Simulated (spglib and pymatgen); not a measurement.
BaMg2 in P6₃/mmc

```cif
data_Ba4Mg8
_chemical_formula_sum 'Ba4 Mg8'
_space_group_name_H-M_alt 'P63/mmc'
_space_group_IT_number 194
_space_group_name_Hall '-P 6c 2c'
_cell_length_a 6.64473
_cell_length_b 6.64473
_cell_length_c 10.58212
_cell_angle_alpha 90.000
_cell_angle_beta 90.000
_cell_angle_gamma 120.000
loop_
_atom_site_label
_atom_site_type_symbol
_atom_site_symmetry_multiplicity
_atom_site_Wyckoff_symbol
_atom_site_fract_x
_atom_site_fract_y
_atom_site_fract_z
_atom_site_occupancy
Ba1 Ba 4 f 0.33333 0.66667 0.05616 1
Mg1 Mg 6 h 0.32215 0.16107 0.25000 1
Mg2 Mg 2 a 0.00000 0.00000 0.00000 1
```

Q: Decompose the zone-centre vibrations into irreducible representations and say which are IR or Raman active.

A: Point group 6/mmm, 12 atoms in the primitive cell, 36 modes. Γ = 2A1g + A2g + 2B1g + 2E1g + 3E2g + 3A2u + B1u + 3B2u + 4E1u + 3E2u. Acoustic: A2u + E1u. IR active: 2A2u + 3E1u. Raman active: 2A1g + 2E1g + 3E2g. Silent: A2g + 2B1g + B1u + 3B2u + 3E2u. (Labels as in phonopy's character tables, standard setting.)

Coordinates from mp-1935 of the Materials Project (computed, not measured). (spglib and pymatgen; tolerance 0.01 Å.)
